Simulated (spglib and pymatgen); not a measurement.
Pr(PRu)2 in I4/mmm

Space group I4/mmm (No. 139); a = b = 4.0206 Å, c = 10.7148 Å, α = β = γ = 90.00°

| atom | site | symmetry | x | y | z |
|---|---|---|---|---|---|
| Pr | 2a | 4/mmm | 0.0000 | 0.0000 | 0.0000 |
| P | 4e | 4mm | 0.0000 | 0.0000 | 0.3576 |
| Ru | 4d | -4m2 | 0.0000 | 0.5000 | 0.2500 |

Task: Describe the stacking of atomic layers parallel to (101) and the surface mesh of an ideal cut.

Result: Surface mesh 4.021 Å × 6.065 Å, angle 109.4°, area 23.01 Å². The stacking repeats (up to a lateral shift) every 3.764 Å. Layers (atoms within 0.1 Å grouped), per mesh:

| layer | height (Å) | atoms | gap to next (Å) |
|---|---|---|---|
| 1 | 0.00 | P | 0.41 |
| 2 | 0.41 | Ru | 0.94 |
| 3 | 1.35 | Pr | 0.94 |
| 4 | 2.29 | Ru | 0.41 |
| 5 | 2.69 | P | 1.07 |

The structure is the DFT-relaxed one (GGA, GGA+U or r2SCAN) of Materials Project entry mp-570236. By spglib and pymatgen, symprec 0.01 Å.
